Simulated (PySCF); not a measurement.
Computed properties of GeHF2Br, SMILES [Br][GeH]([F])[F]

GeHF2Br, SMILES [F][GeH]([F])[Br]. Coordinates come from a B3LYP-D3(BJ)/def2-SVP optimisation. This is a generated structure with no PubChem entry under its InChIKey; it may be hypothetical. One conformer was computed; it need not be the lowest. All values are computed for the isolated molecule unless a solvent is named; none is compared with measurement here.

**Structure.** The optimised structure has Cs symmetry. All 9 harmonic modes at B3LYP-D3(BJ)/def2-SVP (PySCF) are real, so it is a minimum. With heavy atoms numbered as in [GeH:1]([F:2])([F:3])[Br:4], the shortest bond between them is Ge1–F3 at 1.728 Å and the longest Ge1–Br4 at 2.284 Å.

**Vibrations.** The strongest infrared lines (harmonic, unscaled, degenerate partners summed) lie at 701 cm⁻¹ (156 km/mol, H 82 %, F 10 %), 747 cm⁻¹ (70 km/mol, F 76 %, Ge 24 %), 2209 cm⁻¹ (52 km/mol, H 99 %). The softest mode is at 155 cm⁻¹ and the zero-point energy is 8.6 kcal/mol.

**Electronic structure.** ωB97X/def2-TZVPD (PySCF) places the frontier levels at -11.68 and 0.60 eV, a gap of 12.28 eV, and gives a dipole moment of 2.22 D and a mean polarisability of 50.4 bohr³. PBE/def2-TZVPD (PySCF) at the same geometry gives -7.98 and -2.45 eV, so its gap is 6.75 eV narrower. An orbital gap is neither the optical nor the fundamental gap.

**Excitations.** TDDFT-B3LYP/def2-SVPD (PySCF) has S1 at 6.05 eV (205 nm, f = 0.015, weak); the most intense of the 10 singlets computed lies at 8.41 eV (f = 0.28). T1 (TDA) is at 5.52 eV. TDDFT-PBE/def2-SVPD (PySCF) puts S1 at 5.74 eV. No vertical singlet excitation falls in the visible range (under 3.1 eV).

**NMR.** GIAO shifts at HF/pcSseg-1 (PySCF) (non-relativistic, atoms alike by connectivity averaged): ¹H at 6.2 ppm against TMS; ¹⁹F at -128.2 ppm against CFCl3. Without spin–orbit terms, shifts of atoms bonded to Cl or Br come out too high.
